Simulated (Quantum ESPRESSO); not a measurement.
# Al2Te2, 1 layer, stepped through biaxial strain, part 3 of 7

Aim: how the results for Al2Te2, 1 layer change with biaxial strain.

Quantum ESPRESSO 7.5; plane-wave DFT, PBE, GBRV ultrasoft pseudopotentials.

So far. Step 2 (Relaxing cell and ions of the reference):  The last row is no step: it is a fresh SCF in the final cell with a new plane-wave basis, -0 meV from the row before. Step 3 (Relaxing the ions, -4 %): The relaxation lowers the energy by 11 meV an atom.

## 4. Self-consistent run, -4 %

The self-consistent run of this member.

m0.scf.in

```
&control
  prefix = 'm0.scf'
  outdir = './out'
  pseudo_dir = './pseudo'
  calculation = 'scf'
  tprnfor = .true.
/
&system
  ibrav = 0
  nat = 4
  ntyp = 2
  ecutwfc = 40
  ecutrho = 200
  occupations = 'smearing'
  smearing = 'fd'
  degauss = 0.002
  nbnd = 13
/
&electrons
  conv_thr = 1e-09
  mixing_beta = 0.4
  electron_maxstep = 120
  mixing_mode = 'plain'
/
ATOMIC_SPECIES
  Te  127.6000  te_pbe_v1.uspp.F.UPF
  Al  26.9815  al_pbe_v1.uspp.F.UPF
CELL_PARAMETERS angstrom
  3.94662386304000 0.00000000000000 0.00000000000000
  -1.97331193152000 3.41787652512000 0.00000000000000
  0.00000000000000 0.00000000000000 19.69683879100000
ATOMIC_POSITIONS crystal
  Te  0.333333333300 0.666666666700 0.365667147600
  Al  0.000000000000 0.000000000000 0.434720926500
  Al  0.000000000000 0.000000000000 0.565279073500
  Te  0.333333333300 0.666666666700 0.634332852400
K_POINTS automatic
  12 12 1 0 0 0
```

Launch:

```sh
$ OMP_NUM_THREADS=1 mpirun -n 4 pw.x -nk 4 -in m0.scf.in > m0.scf.out
```

The log of the run:

```text
[banner, memory and clock lines left out]
Program PWSCF v.7.5 starts
[citation notice left out]

[...]
Message from routine setup:
[...]
bravais-lattice index     =            0
     lattice parameter (alat)  =       7.4580  a.u.
     unit-cell volume          =    1792.9791 (a.u.)^3
     number of atoms/cell      =            4
     number of atomic types    =            2
     number of electrons       =        18.00
     number of Kohn-Sham states=           13
     kinetic-energy cutoff     =      40.0000  Ry
     charge density cutoff     =     200.0000  Ry
     scf convergence threshold =      1.0E-09
     mixing beta               =       0.4000
     number of iterations used =            8  plain     mixing
     Exchange-correlation= SLA  PW   PBE  PBE
                           (   1   4   3   4   0   0   0)

[...]
PseudoPot. # 1 for Te read from file:
     ./pseudo/te_pbe_v1.uspp.F.UPF
     Pseudo is Ultrasoft + core correction, Zval =  6.0
     Generated by new atomic code, or converted to UPF format
     Using radial grid of  891 points,  5 beta functions with:
                l(1) =   0
                l(2) =   0
                l(3) =   1
                l(4) =   1
                l(5) =   2
     Q(r) pseudized with  6 coefficients,  rinner =    1.800   1.800   1.800
                                                       1.800   1.800

     PseudoPot. # 2 for Al read from file:
     ./pseudo/al_pbe_v1.uspp.F.UPF
     Pseudo is Ultrasoft + core correction, Zval =  3.0
     Generated by new atomic code, or converted to UPF format
     Using radial grid of  893 points,  3 beta functions with:
                l(1) =   0
                l(2) =   1
                l(3) =   2
     Q(r) pseudized with  8 coefficients,  rinner =    0.900   0.900   0.900
                                                       0.900   0.900

     atomic species   valence    mass     pseudopotential
     Te                6.00   127.60000     Te( 1.00)
     Al                3.00    26.98150     Al( 1.00)

     12 Sym. Ops. (no inversion) found

[...]
number of k points=    19  Fermi-Dirac smearing, width (Ry)=  0.0020
[...]
Dense  grid:    85655 G-vectors     FFT dimensions: (  36,  36, 180)

     Smooth grid:    61037 G-vectors     FFT dimensions: (  32,  32, 150)

     Initial potential from superposition of free atoms

     starting charge      17.9946, renormalised to      18.0000

     negative rho (up, down):  1.138E-04 0.000E+00
     Starting wfcs are   16 randomized atomic wfcs

     per-process dynamical memory:    68.2 Mb

     Self-consistent Calculation

     iteration #  1     ecut=    40.00 Ry     beta= 0.40
     Davidson diagonalization with overlap
     ethr =  1.00E-02,  avg # of iterations =  3.1

     Threshold (ethr) on eigenvalues was too large:
     Diagonalizing with lowered threshold

     Davidson diagonalization with overlap
     ethr =  3.28E-04,  avg # of iterations =  2.3

     negative rho (up, down):  1.210E-04 0.000E+00

     total energy              =     -66.51524524 Ry
     estimated scf accuracy    <       0.06665161 Ry

     iteration #  2     ecut=    40.00 Ry     beta= 0.40
[...]
negative rho (up, down):  1.263E-04 0.000E+00

[...]
total energy              =     -66.51531998 Ry
     estimated scf accuracy    <       0.02031623 Ry

     iteration #  3     ecut=    40.00 Ry     beta= 0.40
[...]
negative rho (up, down):  1.329E-04 0.000E+00

[...]
total energy              =     -66.51641636 Ry
     estimated scf accuracy    <       0.00676176 Ry

     iteration #  4     ecut=    40.00 Ry     beta= 0.40
[...]
negative rho (up, down):  1.289E-04 0.000E+00

[...]
total energy              =     -66.51730612 Ry
     estimated scf accuracy    <       0.00032904 Ry

     iteration #  5     ecut=    40.00 Ry     beta= 0.40
[...]
c_bands:  1 eigenvalues not converged
[...]
negative rho (up, down):  1.344E-04 0.000E+00

[...]
total energy              =     -66.51736113 Ry
     estimated scf accuracy    <       0.00001859 Ry

     iteration #  6     ecut=    40.00 Ry     beta= 0.40
[...]
negative rho (up, down):  1.359E-04 0.000E+00

[...]
total energy              =     -66.51736624 Ry
     estimated scf accuracy    <       0.00000677 Ry

     iteration #  7     ecut=    40.00 Ry     beta= 0.40
[...]
negative rho (up, down):  1.357E-04 0.000E+00

[...]
total energy              =     -66.51736755 Ry
     estimated scf accuracy    <       0.00000565 Ry

     iteration #  8     ecut=    40.00 Ry     beta= 0.40
[...]
negative rho (up, down):  1.361E-04 0.000E+00

[...]
total energy              =     -66.51736872 Ry
     estimated scf accuracy    <       0.00000015 Ry

     iteration #  9     ecut=    40.00 Ry     beta= 0.40
[...]
negative rho (up, down):  1.364E-04 0.000E+00

[...]
total energy              =     -66.51736872 Ry
     estimated scf accuracy    <       0.00000010 Ry

     iteration # 10     ecut=    40.00 Ry     beta= 0.40
[...]
negative rho (up, down):  1.365E-04 0.000E+00

[...]
total energy              =     -66.51736872 Ry
     estimated scf accuracy    <       0.00000002 Ry

     iteration # 11     ecut=    40.00 Ry     beta= 0.40
[...]
negative rho (up, down):  1.367E-04 0.000E+00

[...]
End of self-consistent calculation

          k = 0.0000 0.0000 0.0000 (  7689 PWs)   bands (ev):

   -12.6232 -12.5091  -6.1864  -4.1628  -1.3986  -1.0830  -1.0830  -0.9813
    -0.9813   2.1330   2.5161   3.1518   3.1518

          k = 0.0000 0.0962 0.0000 (  7693 PWs)   bands (ev):

   -12.5598 -12.4475  -6.1334  -4.1181  -1.7275  -1.5556  -1.2868  -1.2194
    -1.1071   2.5029   2.6483   3.2042   3.3035

[...]
the Fermi energy is    -0.0375 ev

!    total energy              =     -66.51736872 Ry
     estimated scf accuracy    <          1.2E-10 Ry
     smearing contrib. (-TS)   =      -0.00000000 Ry
     internal energy E=F+TS    =     -66.51736872 Ry

     The total energy is F=E-TS. E is the sum of the following terms:
     one-electron contribution =    -171.20926030 Ry
     hartree contribution      =      89.64473976 Ry
     xc contribution           =     -37.41773225 Ry
     ewald contribution        =      52.46488407 Ry

     convergence has been achieved in  11 iterations

     negative rho (up, down):  1.367E-04 0.000E+00

     Forces acting on atoms (cartesian axes, Ry/au):

     atom    1 type  1   force =     0.00000000    0.00000000    0.00005409
     atom    2 type  2   force =     0.00000000    0.00000000   -0.00002560
     atom    3 type  2   force =     0.00000000   -0.00000000    0.00002560
     atom    4 type  1   force =     0.00000000    0.00000000   -0.00005409

     Total force =     0.000085     Total SCF correction =     0.000006

[...]
```

It took 13 s on 4 MPI ranks of Arm Neoverse V1, shared host; peak memory 0.5 GiB; 51 s of CPU time.

This step gave:

```
free energy                          : -905.0149 eV
Fermi energy                         : -0.0375 eV
valence top, on the run's zero       : -0.9813 eV
conduction bottom, on the run's zero : 0.6817 eV
gap by band count                    : 1.663 eV
```

## 5. Potential by pp.x, -4 %

plot_num = 11 writes the bare and Hartree potential, from which vacuum levels or, in a crystal, the mean potential are read.

m0.pot.in

```
&inputpp
  prefix = 'm0.scf'
  outdir = './out'
  filplot = 'm0.pot.dat'
  plot_num = 11
/
```

Launch:

```sh
$ OMP_NUM_THREADS=1 mpirun -n 4 pp.x -in m0.pot.in > m0.pot.out
```

The log of the run:

```text
[banner, memory and clock lines left out]
Program POST-PROC v.7.5 starts

          URL

     ./out/m0.scf.save/

     IMPORTANT: XC functional enforced from input :
     Exchange-correlation= PBE
                           (   1   4   3   4   0   0   0)
     Any further DFT definition will be discarded
     Please, verify this is what you really want

     negative rho (up, down):  1.367E-04 0.000E+00

     Calling punch_plot, plot_num =  11
     Writing data to file  m0.pot.dat
     Message from routine chdens:
     namelist plot not found or invalid, exiting
```

The job ended after 0.94 s (4 MPI ranks; peak memory 0.09 GiB).

Read from the output:

| Item | Value |
| --- | --- |
| slope of the potential above | 1.82e-4 eV/Å |
| upper vacuum line continued to the top atoms, over the valence top | 5.241 eV |
| slope of the potential below | -1.28e-4 eV/Å |
| lower vacuum line continued to the bottom atoms, over the valence top | 5.241 eV |
| vacuum level at the upper face over the valence top of the mesh | 5.242 eV |
| vacuum level at the lower face over the valence top of the mesh | 5.242 eV |

The potential energy, planar mean oscillates, so the rows of the table below give means over windows of 1 Å about each position, cut where the curve ends. Its maxima inside the range that stand out by 2 % of the span (Å: eV): 7.2: 18.2, 9.8: 3.01, 12.5: 18.2. Its minima: 6.2: 2.03, 8.4: -6.19, 11.3: -6.19, 13.5: 2.03.

Electrostatic potential energy of an electron; zero at the highest filled level of the SCF mesh. Potential energy, planar mean against z; means over each step:

```csv
z (Å),"potential energy, planar mean (eV)"
0,5.24
1,5.24
2,5.24
3,5.24
4,5.23
5,5.08
6,3.50
7,13.9
8,0.0659
9,-2.48
10,2.13
11,-4.57
12,6.86
13,9.72
14,4.15
15,5.17
16,5.24
17,5.24
18,5.24
19,5.24
```

(Part 3 of 7 ends here.)

[Logs are printed without paths, hosts, clocks, repeated set-up lines and the standing remarks that a program may print on its own settings, such as how far it seeks lower states.]

[Hosts, paths, dates, database ids (printed as entryN), source tags and the programs' standing remarks are cut or masked in the printed files.]

[Maps of the electrostatic potential energy from the unnamed code leave out the sawtooth potential of an applied field or a dipole correction, so their vacuum need not be flat; planar profiles and work functions include it.]
